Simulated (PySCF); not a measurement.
SnHF₂Br, SMILES [F][SnH]([F])[Br]. Geometry: PBE-D3(BJ)/def2-SVP. The structure was generated by enumeration; whether it is a known compound was not checked. The def2 effective core potentials stand for the cores of Sn; spin–orbit coupling is left out.

Computed with PySCF with PBE-D3(BJ)/def2-SVP.

Harmonic wavenumbers (cm⁻¹): 113, 138, 171, 265, 514, 521, 619, 630, 1891. Rotational constants (GHz): 4.242, 1.219, 1.067; symmetry number 1.

Work out the zero-point energy and the ideal-gas rigid-rotor harmonic-oscillator thermochemistry at 298.15 K and 1 atm.

ZPE = ½ Σ hcν = ½ × 4861 cm⁻¹ = 29.08 kJ/mol. H − E(el) = 47.31 kJ/mol. Entropy in J/(mol K): translation 176.97, rotation 119.06, vibration 50.86, total 346.90. G − E(el) = -56.12 kJ/mol. Cp = 82.93 J/(mol K). Modes under 150 cm⁻¹ make the vibrational entropy uncertain.
